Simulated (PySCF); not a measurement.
Gas-phase reaction: Br₂ + H₂ → 2 HBr

Energies from PySCF (xtb for GFN2), thermal terms from the rigid-rotor harmonic-oscillator model, ideal gas at 1 bar. Table values come from the NASA 1993 polynomials. 6-31G* has spherical d functions here. All species are closed-shell singlets. B3LYP is the form with VWN-RPA correlation. Br: all electrons, no relativistic terms.

GFN2-xTB gives ΔH°(298 K) = -53.3 kJ.

Task: What does B3LYP/6-31G* give, and where does the table lie?

Result: B3LYP/6-31G*: -87.7 kJ. Table: -103.8 kJ.
